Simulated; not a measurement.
A self-consistent single point of the (100) slab of SiO2 (cut from a parent of space group no. 136; 12 atoms in the cell) with the unnamed code.

Method: PBE, PAW files (plane waves; the unnamed code).

The change in words: vacuum of 5 angstrom (first run: 14 Å). Reference geometry:
```
CELL_PARAMETERS angstrom
      4.19254     0.00000     0.00000
      0.00000     2.67801     0.00000
      0.00000     0.00000    21.91549
ATOMIC_POSITIONS crystal
  Si 0.00000 0.00000 0.45217
  Si 0.50000 0.50000 0.35652
  O  0.30600 0.00000 0.31941
  O  0.19400 0.50000 0.41506
  O  0.80600 0.50000 0.48928
  O  0.69400 0.00000 0.39364
  Si 0.00000 0.00000 0.64348
  Si 0.50000 0.50000 0.54783
  O  0.30600 0.00000 0.51071
  O  0.19400 0.50000 0.60637
  O  0.80600 0.50000 0.68059
  O  0.69400 0.00000 0.58494
```

Reference input (self-consistent single point, DFT, PBE, plane waves, PAW files): basis.ecutwfc = 420 eV; kpoints.mp_grid.grid = 5 8 1; hamiltonian.xc = pbe; hamiltonian.pseudopotentials = {kind: paw} (the program's default PAW files); scf.occupations.method = fermi_dirac; scf.occupations.width = 0.02 eV. This run's input differs from it in these lines:

Input for the unnamed code:
```diff
@@ -4,16 +4,16 @@
     - [0.000000, 2.678010, 0.000000]
-    - [0.000000, 0.000000, 21.915495]
+    - [0.000000, 0.000000, 12.915482]
   atoms:
-    - { symbol: Si, position: [0.000000, 0.000000, 0.452173] }
-    - { symbol: Si, position: [0.500000, 0.500000, 0.356519] }
-    - { symbol: O, position: [0.306000, 0.000000, 0.319409] }
-    - { symbol: O, position: [0.194000, 0.500000, 0.415058] }
-    - { symbol: O, position: [0.806000, 0.500000, 0.489284] }
-    - { symbol: O, position: [0.694000, 0.000000, 0.393635] }
-    - { symbol: Si, position: [0.000000, 0.000000, 0.643477] }
-    - { symbol: Si, position: [0.500000, 0.500000, 0.547827] }
-    - { symbol: O, position: [0.306000, 0.000000, 0.510711] }
-    - { symbol: O, position: [0.194000, 0.500000, 0.606365] }
-    - { symbol: O, position: [0.806000, 0.500000, 0.680591] }
-    - { symbol: O, position: [0.694000, 0.000000, 0.584937] }
+    - { symbol: Si, position: [0.000000, 0.000000, 0.418845] }
+    - { symbol: Si, position: [0.500000, 0.500000, 0.256536] }
+    - { symbol: O, position: [0.306000, 0.000000, 0.193566] }
+    - { symbol: O, position: [0.194000, 0.500000, 0.355867] }
+    - { symbol: O, position: [0.806000, 0.500000, 0.481817] }
+    - { symbol: O, position: [0.694000, 0.000000, 0.319516] }
+    - { symbol: Si, position: [0.000000, 0.000000, 0.743457] }
+    - { symbol: Si, position: [0.500000, 0.500000, 0.581155] }
+    - { symbol: O, position: [0.306000, 0.000000, 0.518175] }
+    - { symbol: O, position: [0.194000, 0.500000, 0.680484] }
+    - { symbol: O, position: [0.806000, 0.500000, 0.806434] }
+    - { symbol: O, position: [0.694000, 0.000000, 0.644124] }
 basis:
```

The program printed (abridged):

```
SCF iter   1: F=—  HF=-7096.406991 eV  |F-HF|=—  |Δ(HF+E_count)|=         —  Δρ=1.19e-1  dr2=1.88e1  ethr=3.10e-3  ⟨swp⟩=10.0  Hψ=3857  notcnv=0  defer=17
all-band conjugate gradients solve this SCF's bands
preconditioner: auto → Resta (q_TF=auto, 2.381 Å⁻¹)
SCF iter   2: F=—  HF=-7091.459525 eV  |F-HF|=—  |Δ(HF+E_count)|=    4.95e0  Δρ=4.27e-2  dr2=1.16e0  ethr=3.10e-3  ⟨swp⟩=4.3  Hψ=1744  notcnv=0  defer=106
   [... lines left out ...]
SCF iter   8: F=—  HF=-7091.362358 eV  |F-HF|=—  |Δ(HF+E_count)|=   6.48e-6  Δρ=9.26e-5  dr2=1.10e-5  ethr=1.90e-7  ⟨swp⟩=2.0  Hψ=986  notcnv=0  defer=110
SCF iter   9: F=—  HF=-7091.362181 eV  |F-HF|=—  |Δ(HF+E_count)|=   1.77e-4  Δρ=3.12e-5  dr2=1.16e-6  ethr=1.72e-8  ⟨swp⟩=2.8  Hψ=1351  notcnv=0  defer=110
SCF iter  10: F=—  HF=-7091.362182 eV  |F-HF|=—  |Δ(HF+E_count)|=   2.60e-7  Δρ=1.48e-5  dr2=2.36e-7  ethr=1.81e-9  ⟨swp⟩=2.1  Hψ=1053  notcnv=0  defer=110
SCF iter  11: F=-7091.362182 eV  HF=-7091.362182 eV  |F-HF|=1.99e-8  |Δ(HF+E_count)|=   4.24e-8  Δρ=2.36e-6  dr2=1.08e-8  ethr=1.56e-10  ⟨swp⟩=19.0  Hψ=4994  notcnv=0
SCF 1 converged in 11 iterations: F = -7091.362182 eV  dr2 = 1.08e-8
Free energy (F): -7091.362182 eV
Internal energy: -7091.362182 eV  (E = F + TS)
E sigma→0 (E₀):  -7091.362182 eV
Fermi energy:    5.491872 eV
--- Forces (eV/Å), atoms counted from 1 ---
  atom   1  Si     0.56322239    -0.00000000    -0.06210541
  atom   2  Si    -4.79115714     0.00000000    -0.21306776
  atom   3  O      2.85944304     0.00000000    -0.13578953
  atom   4  O     -0.12959188     0.00000000     0.45606685
  atom   5  O     -0.11944102     0.00000000    -0.10391011
  atom   6  O      1.61754708     0.00000000    -0.58849921
  atom   7  Si    -4.79115714     0.00000000     0.21306776
  atom   8  Si     0.56322239    -0.00000000     0.06210541
  atom   9  O     -0.11944102     0.00000000     0.10391011
   [... lines left out ...]
  atom  12  O     -0.12959188     0.00000000    -0.45606685
--- Stress (GPa, compression-positive) ---
        2.575209       0.000000       0.000000
        0.000000      -7.529166       0.000000
        0.000000       0.000000       3.953485
  P = ⅓ Tr σ = -0.3335 GPa (-3.335 kbar)
  The stress holds the Pulay correction. Without it, at fixed plane waves, as pw.x and ABINIT print it: P = -0.6980 GPa
```

The run converged in 11 iterations. Against the reference run the free energy is nearly the same (within 1 meV/atom), the largest force hardly changes (4.798 to 4.796 eV/Å) and the gap on the mesh goes from 3.447 to 3.429 eV.

The starting cell has typed, rounded lattice constants, without a prior relaxation at this level. The slab is cut from that crystal, and its faces are unrelaxed. Its lattice was rescaled by up to half a per cent. Spin polarisation is off, though cut faces can carry moments; a gap of a slab can lie between surface states. Forces in this geometry exceed 1 eV/Å.
